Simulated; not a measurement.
Input for trifluoroiodomethane cation (CF₃I), SMILES FC(F)(F)I (connectivity only; charge and spin as stated), charge +1, multiplicity 2, PBE0/def2-TZVPD. The structure is a stationary point at B3LYP-D3(BJ)/def2-SVP. The geometry has at least one imaginary mode, so it is a saddle point at that level. The multiplicity is an assumed one; other spin states were not compared. The def2 effective core potentials stand for the cores of I; spin–orbit coupling is left out.

Input for the program:
```yaml
crystal:
  periodic: [false, false, false]
  atoms:
    - {symbol: F, position_ang: [-1.70561340, -0.62846881, -1.08159349]}
    - {symbol: C, position_ang: [-1.41369544, 0.00022458, 0.00000000]}
    - {symbol: F, position_ang: [-1.70561340, -0.62846881, 1.08159349]}
    - {symbol: F, position_ang: [-1.74546936, 1.23879307, 0.00000000]}
    - {symbol: I, position_ang: [1.03570638, 0.00305573, 0.00000000]}
basis:
  gaussian:
    orbitals: def2-TZVPD
hamiltonian:
  xc: {name: PBE0}
total_charge: 1
magnetization: {spin_polarized: true, initial_magnetization: 1}
```

Log of the run:

```
WARN dft: RAYON_NUM_THREADS=1 ignored (pool sized by the plan → 1); use --threads N
Functional definition: PBE0
integrals: 0.14 GiB planned
1224 factors; their error is unknown
mean field: 1.61 GiB planned
mean field evaluation 1: about -17263.4054 eV, gradient 5.4e1 eV
mean field evaluation 2: about -17229.0515 eV, gradient 1.0e2 eV
mean field evaluation 4: about -17273.3938 eV, gradient 2.8e0 eV
mean field evaluation 8: about -17273.4178 eV, gradient 1.2e-1 eV
mean field evaluation 16: about -17273.6778 eV, gradient 7.6e-4 eV
mean field evaluation 32: about -17273.6759 eV, gradient 9.3e-2 eV
mean field -17273.67775578 eV, -634.7959490058 hartree, gradient 4.2e-6 eV, S^2 0.757019; 2 other end points of the search recorded, 0 dependent functions left out
reference -17273.67778832 eV, -634.7959502013 hartree; 29, 28 occupied and 187, 188 virtual orbitals, 1224 factors
Total energy: -17273.67778832 eV, -634.7959502013 hartree
```

Self-consistency was reached.
